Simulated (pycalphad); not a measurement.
Source of the numbers: pycalphad with the COST 507 light-alloy database (1999); pressure 1 atm. No gas phase is included, though pure Zn would boil below 1450 K. The data set is of 1999 and partly superseded. Phase fractions are per mole of atoms.

**Question.** Give the equilibrium state of Cr-0.4271Zn (wt.%) at 1450 K.

**Answer.** 
```
T = 1450.00 K, P = 101325 Pa, N = 1 mol of atoms
G = -65077 J/mol, H = 35427 J/mol, S = 69.31 J/(mol K)  (SER reference)
chemical potentials (J/mol): Cr -64950, Zn -102185
phase             fraction      x(Cr)      x(Zn)
BCC_A2              0.9959     1.0000   3.13e-05
LIQUID              0.0041     0.1769     0.8231
```

**Question.** Give the equilibrium state of Cr-0.4271Zn (wt.%) at 730 K.

**Answer.** bcc, fraction 0.996, with 0.01 Zn wt.%; CRZN13, fraction 0.004, with 94.2 Zn wt.%.

Database names, with the compositions (at.%) that they take in these runs: CRZN13: Zn 93 Cr 7. BCC_A2 is bcc.
